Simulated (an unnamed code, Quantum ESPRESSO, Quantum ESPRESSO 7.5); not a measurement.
**Screening and band shifts of 1T-PbSe2, 1 layer**

Wanted: polarisability and gap of 1T-PbSe2, 1 layer against a perpendicular field.

Calculated with Quantum ESPRESSO 7.5; plane-wave DFT, PBE, GBRV ultrasoft pseudopotentials (geometry and cross-check by the unnamed code with PAW datasets; geometry under PBE).

## (1) Set-up

The cell holds 3 atoms: 2 Se and 1 Pb. Cell: a = 3.625 Å, b = 3.625 Å, c = 19.858 Å, α = 90.0°, β = 90.0°, γ = 120.0°. It derives from PbSe2. Vacuum lies along c.

This sheet is a model structure: its symmetry is held, and its stability is not tested here.

## (2) Geometry from the unnamed code

The geometry comes first, from a plane-wave PAW code, so that the later runs on this slab share one structure.

Contents of input.yaml:

```yaml
crystal:
  lattice:
    - [3.624842, 0.0, 0.0]
    - [-1.812421, 3.1392052567, 0.0]
    - [0.0, 0.0, 19.8575020502]
  atoms:
    - { symbol: Se, position: [0.6666666667, 0.3333333333, 0.428049811] }
    - { symbol: Pb, position: [0.0, 0.0, 0.5] }
    - { symbol: Se, position: [0.3333333333, 0.6666666667, 0.571950189] }
kpoints:
  mp_grid: { grid: [12, 12, 1] }
hamiltonian:
  xc: pbe
scf:
  occupations: { method: fermi_dirac, width: 0.05 }
  convergence: { dr2_threshold: 1.0e-08 }
efield:
  axis: 3
  dipole_correction: true
  ramp_position: 0.97
  ramp_width: 0.04
relax:
  f_tol: 0.01
  cell: { fix: [c, alpha, beta] }
output:
  write_potential: true
  write_density: true
  volumetric_format: npy
```

On the command line:

```console
dft run input.yaml --threads 4 --pin off --max-ram 8192MiB --backend cpu --events-out ev --progress --plain --runs-dir out
```

Numbers of over 12 decimals in the logs are rounded to 6 here.

The log of the run:

```text
Warning: relax.cell: scf.convergence.dr2_threshold = 1e-8 eV is looser than the 3e-10 eV advised for a relaxation that steers and ends on the stress (1e-10 eV for each atom of the cell: 3). What an SCF threshold leaves in a stress goes as its square root, and in the free energy as the threshold itself, and one threshold admits the most on a small cell: [figures from the program's tests cut] Set scf.convergence.dr2_threshold to 3e-10 eV or tighter. The threshold is an SCF's pass mark: one that does not reach it within its budget of iterations ends unconverged, or closes short of it on a stop that the run arms, and scf.convergence.dr2_threshold's page says what that costs each kind of run
Engine: dft, aarch64-unknown-linux-gnu
Pseudopotentials: kind: paw
Pseudopotential: Se, paw, valence charge 16, recommended cutoff 420 eV (normal), Se.paw
Pseudopotential: Pb, paw, valence charge 14, recommended cutoff 420 eV (normal), Pb.paw
Functional definition: PBE
  parameter kappa = 0.804
  parameter beta = 0.066725
  exchange = pbe_x(kappa = kappa, mu = beta*pi^2/3)
  correlation = pbe_c(beta = beta)
Crystal: 3 atoms, lattice volume = 225.961 Å³
Basis set: ecut = 420 eV, 4375 PW (Γ), exchange–correlation on 50×50×270 points (8 copies of the dense FFT grid, shifted against one another)
Bands: 28, of which v1, the nominal top of the filled ones, is band 23 counted from 1 (22 counted from 0)
Symmetry: 6 space group operations
k-points: 19 of 144 (time reversal used)
Non-local potential: Se, projectors of the file, l = 0: 2, l = 1: 2, l = 2: 3, l = 3: 1
Non-local potential: Pb, projectors of the file, l = 0: 2, l = 1: 2, l = 2: 2, l = 3: 2
PAW form: soft (Blöchl's): semilocal exchange-correlation on the pseudo side does not see the compensation charge
PAW one-centre angular grid: Se, 590 points (default); XC on 64 Gauss nodes
PAW one-centre angular grid: Pb, 590 points (default); XC on 64 Gauss nodes
Initial density: superposition of atomic densities (neutral atoms: chi_scale 0, normalization atom), corrected by the library's trained network
Initial wavefunctions: pseudopotential atomic-orbital guess
Functional: x = pbe(κ = 0.804, μ = 0.219515), c = pbe(β = 0.066725)
SCF iter   1: F=—  HF=-22842.388821 eV  |F-HF|=—  |Δ(HF+E_count)|=         —  Δρ=1.30e-3  dr2=3.24e-3  ethr=1.77e-3  p=0.000 e·Å  D=1.36e-5 V/Å  ΔV_dip=-0.00 eV  dr2_dipole=4.01e-9  V_vac-E_F(+/−)=5.48/5.48 eV  ⟨swp⟩=10.7  Hψ=3185  notcnv=0
efield: sawtooth ramp at fractional position 0.9700 (set: `efield.ramp_position`, or a place that a band, a saddle search or an elastic batch's reference lends), width 0.0400; the density the first Hamiltonian is built on has a dipole p = 0.000 e·Å; the dipole correction subtracts the counter field D = 1.36e-5 V/Å, which shifts the + side's vacuum level by -0.00 eV against the − side's; the planar-averaged density in the ramp window peaks in size at 1.5e-5 e/Å³
preconditioner: auto → Resta (q_TF=auto, 2.093 Å⁻¹)  ε∞=1.7  [insulator: Δε(μ)=0.515 eV  Ē_g=15.190 eV  σ=0.050 eV  W_gap=0.99  n_scr=30 (ndim 8)  ℏωp=12.6 eV  f_vac=0.685  D(μ)=0.02/eV (n_scr^D=0)  ε∞_Penn≈1.7  vacuum switching on, ρ_ref=1.7e-2 e/Å³]
SCF iter   2: F=—  HF=-22842.390021 eV  |F-HF|=—  |Δ(HF+E_count)|=   1.20e-3  Δρ=7.73e-4  dr2=9.61e-4  ethr=7.05e-6  p=-0.000 e·Å  D=-1.33e-5 V/Å  ΔV_dip=0.00 eV  dr2_dipole=1.90e-8  V_vac-E_F(+/−)=5.48/5.48 eV  ⟨swp⟩=3.1  Hψ=1103  notcnv=0  defer=11
SCF iter   3: F=—  HF=-22842.391090 eV  |F-HF|=—  |Δ(HF+E_count)|=   1.07e-3  Δρ=2.26e-4  dr2=3.72e-4  ethr=2.09e-6  p=0.000 e·Å  D=1.11e-4 V/Å  ΔV_dip=-0.00 eV  dr2_dipole=7.50e-7  V_vac-E_F(+/−)=5.44/5.44 eV  ⟨swp⟩=3.3  Hψ=983  notcnv=0  defer=11
SCF iter   4: F=—  HF=-22842.391038 eV  |F-HF|=—  |Δ(HF+E_count)|=   5.21e-5  Δρ=5.95e-5  dr2=1.45e-5  ethr=8.08e-7  p=-0.000 e·Å  D=-2.03e-4 V/Å  ΔV_dip=0.00 eV  dr2_dipole=2.16e-6  V_vac-E_F(+/−)=5.46/5.45 eV  ⟨swp⟩=2.0  Hψ=652  notcnv=0  defer=11
SCF iter   5: F=—  HF=-22842.391036 eV  |F-HF|=—  |Δ(HF+E_count)|=   1.51e-6  Δρ=4.84e-5  dr2=5.07e-5  ethr=3.15e-8  p=0.001 e·Å  D=5.08e-4 V/Å  ΔV_dip=-0.01 eV  dr2_dipole=1.43e-5  V_vac-E_F(+/−)=5.45/5.46 eV  ⟨swp⟩=2.3  Hψ=783  notcnv=0  defer=11
SCF iter   6: F=—  HF=-22842.391029 eV  |F-HF|=—  |Δ(HF+E_count)|=   7.02e-6  Δρ=1.41e-5  dr2=2.43e-6  ethr=3.15e-8  p=-0.000 e·Å  D=-1.09e-4 V/Å  ΔV_dip=0.00 eV  dr2_dipole=6.34e-7  V_vac-E_F(+/−)=5.46/5.45 eV  ⟨swp⟩=2.2  Hψ=724  notcnv=0  defer=11
SCF iter   7: F=—  HF=-22842.391057 eV  |F-HF|=—  |Δ(HF+E_count)|=   2.77e-5  Δρ=4.10e-6  dr2=6.97e-8  ethr=5.29e-9  p=-0.000 e·Å  D=-1.55e-5 V/Å  ΔV_dip=0.00 eV  dr2_dipole=9.58e-9  V_vac-E_F(+/−)=5.45/5.45 eV  ⟨swp⟩=1.8  Hψ=560  notcnv=0  defer=13
SCF iter   8: F=-22842.391057 eV  HF=-22842.391057 eV  |F-HF|=2.14e-9  |Δ(HF+E_count)|=   2.93e-8  Δρ=8.38e-7  dr2=1.95e-9  ethr=2.17e-11  p=-0.000 e·Å  D=-3.86e-6 V/Å  ΔV_dip=0.00 eV  dr2_dipole=9.36e-11  V_vac-E_F(+/−)=5.45/5.45 eV  ⟨swp⟩=8.4  Hψ=3944  notcnv=0
SCF 1 converged in 8 iterations: F = -22842.391057 eV  dr2 = 1.95e-9
  greatest PAW one-centre occupation: 1.000 electrons in one spin orbital (limit 2), on the Se atom at site 2 (counted from 0), in its partial waves of l = 2
relax step   1: F+E_penalty+E_count = -22842.39105721 eV  Δ(F+E_penalty+E_count) = +0.000e0 eV  max|allowed force component| = 4.878e0 eV/Å  Δτ_max = 0.0000 Å  P = +10.317 GPa  Ω = 225.961 Å³  fix = [c, alpha, beta]  reactions: c +9.883 GPa  (8 SCF iters, accepted)
Crystal: 3 atoms, lattice volume = 233.212 Å³
Basis set: ecut = 420 eV, 4543 PW (Γ), exchange–correlation on 50×50×270 points (8 copies of the dense FFT grid, shifted against one another)
Initial density: handed on by an earlier stage of this run
Initial wavefunctions: those handed on with the density
iter 1 solved again at ethr=1.53e-4 eV; its pass at ethr=3.10e-3 eV (dr2=7.03e-2 eV) is discarded
SCF iter   1: F=—  HF=-22843.968103 eV  |F-HF|=—  |Δ(HF+E_count)|=         —  Δρ=5.72e-3  dr2=7.02e-2  ethr=1.53e-4  p=0.000 e·Å  D=1.85e-5 V/Å  ΔV_dip=-0.00 eV  dr2_dipole=1.03e-9  V_vac-E_F(+/−)=5.44/5.44 eV  ⟨swp⟩=2.0  Hψ=3381  notcnv=0
[...]
relax step   4: F+E_penalty+E_count = -22844.58947863 eV  Δ(F+E_penalty+E_count) = -1.154e-1 eV  max|allowed force component| = 1.881e-1 eV/Å  Δτ_max = 0.0263 Å  P = +0.457 GPa  Ω = 269.140 Å³  energy of the carried Pulay correction = -1.453e-3 eV  fix = [c, alpha, beta]  reactions: c +0.374 GPa  (8 SCF iters, accepted)
[...]
relax step   5: F+E_penalty+E_count = -22844.60025490 eV  Δ(F+E_penalty+E_count) = -1.078e-2 eV  max|allowed force component| = 3.131e-2 eV/Å  Δτ_max = 0.0086 Å  P = +0.071 GPa  Ω = 274.270 Å³  energy of the carried Pulay correction = -1.609e-3 eV  fix = [c, alpha, beta]  reactions: c +0.061 GPa  (6 SCF iters, accepted)
[...]
relax step   6: F+E_penalty+E_count = -22844.60051546 eV  Δ(F+E_penalty+E_count) = -2.606e-4 eV  max|allowed force component| = 4.608e-3 eV/Å  Δτ_max = 0.0034 Å  P = +0.000 GPa  Ω = 275.043 Å³  energy of the carried Pulay correction = -1.633e-3 eV  fix = [c, alpha, beta]  reactions: c -0.009 GPa  (5 SCF iters, accepted)
Basis set: ecut = 420 eV, 5407 PW (Γ), exchange–correlation on 54×54×270 points (8 copies of the dense FFT grid, shifted against one another)
Initial wavefunctions: pseudopotential atomic-orbital guess (no wavefunctions were taken with the density)
iter 1 solved again at ethr=4.27e-7 eV; its pass at ethr=3.10e-3 eV (dr2=1.96e-4 eV) is discarded
SCF iter   1: F=—  HF=-22844.579911 eV  |F-HF|=—  |Δ(HF+E_count)|=         —  Δρ=7.19e-4  dr2=4.88e-5  ethr=4.27e-7  p=0.000 e·Å  D=9.66e-6 V/Å  ΔV_dip=-0.00 eV  dr2_dipole=2.75e-13  V_vac-E_F(+/−)=5.93/5.93 eV  ⟨swp⟩=3.8  Hψ=4067  notcnv=0
efield: sawtooth ramp at fractional position 0.9700 (set: `efield.ramp_position`, or a place that a band, a saddle search or an elastic batch's reference lends), width 0.0400; the density the first Hamiltonian is built on has a dipole p = 0.000 e·Å; the dipole correction subtracts the counter field D = 9.66e-6 V/Å, which shifts the + side's vacuum level by -0.00 eV against the − side's; the planar-averaged density in the ramp window peaks in size at 9.1e-6 e/Å³
preconditioner: auto → LDOS  [insulator: Δε(μ)=0.126 eV  Ē_g=13.658 eV  σ=0.050 eV  W_gap=0.51  n_scr=42 (ndim 8)  ℏωp=11.4 eV  f_vac=0.666  D(μ)=0.75/eV (n_scr^D=4)  ε∞_Penn≈1.7  β→1.0]
SCF iter   2: F=—  HF=-22844.602309 eV  |F-HF|=—  |Δ(HF+E_count)|=   2.24e-2  Δρ=3.56e-5  dr2=3.22e-5  ethr=1.06e-7  p=0.000 e·Å  D=9.61e-6 V/Å  ΔV_dip=-0.00 eV  dr2_dipole=5.23e-13  V_vac-E_F(+/−)=5.94/5.94 eV  ⟨swp⟩=4.5  Hψ=1309  notcnv=0
SCF iter   3: F=—  HF=-22844.602186 eV  |F-HF|=—  |Δ(HF+E_count)|=   1.22e-4  Δρ=4.11e-5  dr2=4.18e-6  ethr=7.01e-8  p=0.000 e·Å  D=9.71e-6 V/Å  ΔV_dip=-0.00 eV  dr2_dipole=1.02e-14  V_vac-E_F(+/−)=5.93/5.93 eV  ⟨swp⟩=2.0  Hψ=692  notcnv=0
SCF iter   4: F=—  HF=-22844.602313 eV  |F-HF|=—  |Δ(HF+E_count)|=   1.27e-4  Δρ=1.52e-5  dr2=1.45e-6  ethr=9.09e-9  p=0.000 e·Å  D=9.64e-6 V/Å  ΔV_dip=-0.00 eV  dr2_dipole=3.73e-14  V_vac-E_F(+/−)=5.93/5.93 eV  ⟨swp⟩=2.1  Hψ=710  notcnv=0
SCF iter   5: F=—  HF=-22844.602328 eV  |F-HF|=—  |Δ(HF+E_count)|=   1.46e-5  Δρ=3.70e-6  dr2=5.65e-8  ethr=3.15e-9  p=0.000 e·Å  D=9.67e-6 V/Å  ΔV_dip=-0.00 eV  dr2_dipole=9.36e-15  V_vac-E_F(+/−)=5.93/5.93 eV  ⟨swp⟩=2.0  Hψ=625  notcnv=0
SCF iter   6: F=-22844.602330 eV  HF=-22844.602330 eV  |F-HF|=1.89e-7  |Δ(HF+E_count)|=   2.36e-6  Δρ=6.63e-7  dr2=1.19e-9  ethr=2.17e-11  p=0.000 e·Å  D=9.65e-6 V/Å  ΔV_dip=-0.00 eV  dr2_dipole=6.07e-14  V_vac-E_F(+/−)=5.93/5.93 eV  ⟨swp⟩=9.5  Hψ=3764  notcnv=0
SCF 7 converged in 6 iterations: F = -22844.602330 eV  dr2 = 1.19e-9
relax step   7: F+E_penalty+E_count = -22844.60233048 eV  Δ(F+E_penalty+E_count) = -1.815e-3 eV  max|allowed force component| = 5.092e-3 eV/Å  Δτ_max = 0.0000 Å  P = +0.009 GPa  Ω = 275.043 Å³  fix = [c, alpha, beta]  reactions: c -0.010 GPa  stress off target by 1.92e-2 GPa on what of the cell is left free  SCF on the basis re-selected at this cell (its energy is not comparable with the rows above)  (6 SCF iters)
basis re-selected at this cell: Δ(F+E_penalty+E_count) = -1.815e-3 eV, ΔP = +0.009 GPa vs the last step (what re-selecting the basis moved, of the pressure what is left beyond the Pulay correction that the steps carried, after the strain that the cell walked since its last selection, with what the two solves' SCF thresholds leave and, on support functions, any second-order correction that the steps lacked; it is no measure of the basis error at this ecutwfc). The dense FFT grid was sized anew with the basis: this SCF ran on 27×27×135 points, the steps before it on 25×25×135, so part of this shift can come from that change (see relax.cell in the input reference). [rest of the remark cut]
WARN: The input density's exchange-correlation potential varies sharply where the density is thin. Do not read a vacuum level from v_tot or v_xc, or from such a field of the output density. On a cell that repeats whose density bears no net charge and no dipole along the vacuum's axis use v_es (v_loc + v_h of the components); under efield.dipole_correction with no amplitude use v_es + v_field, which holds any external [...]
SCF converged after 6 iterations
Free energy (F): -22844.602330 eV
Harris-Foulkes:  -22844.602330 eV  (|F-HF|=1.89e-7)
Internal energy: -22844.595535 eV  (E = F + TS)
E sigma→0 (E₀):  -22844.598933 eV
Entropy (-TS):   -0.006796 eV (-2.265 meV/atom)
Fermi energy:    -1.799582 eV
Dipole field:    D = 0.000010 V/Å  (p = 0.000015 e·Å, saw-weighted, corrected)
Work function:   Φ+ = 5.9276 eV   Φ− = 5.9278 eV
Levels:          The Fermi level and band energies are counted from a zero that moves with the ramp; work functions are not
--- Per-component energies (eV) ---
  E_band       = -1262.756605
  E_kinetic    = 524.826969
  E_local      = -31295.760081  (includes V_loc(G=0)·N_el)
  E_nonlocal   = -839.193982
  E_hartree    = 15289.038606
  E_xc         = -425.536960
  E_vxc        = -324.306305  (∫ρ·V_xc dr)
  E_paw        = -14234.119302  (= ΣΔE_a)
  E_vpaw       = 93.600990  (= ΣTr[D̂ρ^β])
  E_aug_tail   = -0.001081  (compensation charges beyond the density's cutoff)
  E_efield     = 0.000000  (sawtooth field / dipole correction)
  E_vefield    = -0.000091  (∫n·V_field dr)
  E_ewald      = 8136.150296
  E_smearing   = -0.006796  (= −TS)
  E_closure    = -0.000000  (closes the sum)
  Σ components = -22844.602330   (vs F -22844.602330, Δ=0.00e0)
--- Forces (eV/Å), atoms counted from 1 ---
  atom   1  Se    -0.00000000     0.00000000     0.00509207
  atom   2  Pb    -0.00000000     0.00000000    -0.00000063
  atom   3  Se     0.00000000    -0.00000000    -0.00509153
  max |Σ_I F_I| component: 8.02e-8 eV/Å
--- Stress (GPa, compression-positive) ---
        0.019241      -0.000000       0.000000
       -0.000000       0.019241       0.000000
        0.000000       0.000000      -0.009983
  P = ⅓ Tr σ = 0.0095 GPa (0.095 kbar)
--- Band table (eV; the first three rows and the last of 19) ---
  k-point 0: bands = [... 19 lower, -2.3837, -2.3837, -1.9128, -1.9128, -1.2766, 1.0781, 2.7042, 2.7042, ... 1 higher]
  k-point 1: bands = [... 19 lower, -2.8950, -2.5347, -2.2522, -1.8985, -0.9432, 1.4665, 2.4927, 2.8299, ... 1 higher]
  k-point 2: bands = [... 19 lower, -3.0405, -2.8615, -2.7266, -1.9191, -0.7093, 1.8171, 2.7404, 3.1184, ... 1 higher]
  k-point 18: bands = [... 19 lower, -5.0073, -4.6980, -2.6249, -2.6249, -1.0331, 3.0121, 3.0121, 4.3203, ... 1 higher]
--- Relaxed structure (6 steps of the walk, 6 accepted, 1 SCFs on fresh bases) ---
  F+E_penalty+E_count = -22844.60233048 eV   max|allowed force component| = 5.092e-3 eV/Å   (the final SCF, on the basis selected at the relaxed cell)
  cell:  # Å, volume = 275.0430 Å³
    - [3.999196, 0.0, 0]
    - [-1.999598, 3.463405, 0]
    - [0, 0, 19.8575020502]
  atoms:
    - { symbol: Se, position: [0.666667, 0.333333, 0.415587] }
    - { symbol: Pb, position: [0, 0, 0.500000] }
    - { symbol: Se, position: [0.333333, 0.666667, 0.584413] }
```

It took 17 s on 4 threads of Arm Neoverse V2, shared host; peak memory 0.6 GiB.

Relaxation path:

```csv
step,energy less that of the first step (eV),largest force component (eV/Å),pressure (GPa),volume (Å³)
1,0.0000,4.8779,10.32,225.96
2,-1.5583,1.7094,4.70,233.21
3,-2.0830,0.7072,1.72,256.12
4,-2.1984,0.1881,0.46,269.14
5,-2.2092,0.0313,0.07,274.27
6,-2.2095,0.0046,0.00,275.04
7*,-2.2113,0.0051,0.01,275.04
```

Relaxation steps marked * repeat the geometry before them on a plane-wave basis chosen anew for their cell, so energy and pressure can jump there.

Forces are held to the 6 operations that the run works with; a distortion that breaks them can't arise in this run.

```csv
cell as run,before,after,change
a (Å),3.625,3.999,+10.3 %
b (Å),3.625,3.999,+10.3 %
```

The atoms that moved most (Å, along periodic axes as changes of fractional coordinates times the final cell, across vacuum about the mean position):

```csv
atom,dx,dy,dz,length
Se3,0.000,0.000,0.247,0.247
Se1,0.000,0.000,-0.247,0.247
```

The relaxed structure:

```xyz
3
Lattice="3.9992 0.0000 0.0000 -1.9996 3.4634 0.0000 0.0000 0.0000 19.8575" Properties=species:S:1:pos:R:3
Se    1.9996    1.1545    8.2525
Pb    0.0000    0.0000    9.9288
Se    0.0000    2.3089   11.6050
```

Numbers from this step:

* free energy: -22844.6023 eV
* energy at zero smearing: -22844.5989 eV
* smearing term TS: 0.006796 eV
* Fermi energy: -1.800 eV
* gap by band count: 0.1268 eV
* symmetry operations: 6
* work function of the upper face: 5.928 eV
* work function of the lower face: 5.928 eV
* dipole along the normal: 1.51e-5 e·Å

(Continued in part 2 of 5.)

[Logs are printed without paths, hosts, clocks, repeated set-up lines and the standing remarks that a program may print on its own settings, such as how far it seeks lower states.]

[Hosts, paths, dates, database ids (printed as entryN), source tags and the programs' standing remarks are cut or masked in the printed files.]

[Maps of the electrostatic potential energy from the unnamed code leave out the sawtooth potential of an applied field or a dipole correction, so their vacuum need not be flat; planar profiles and work functions include it.]
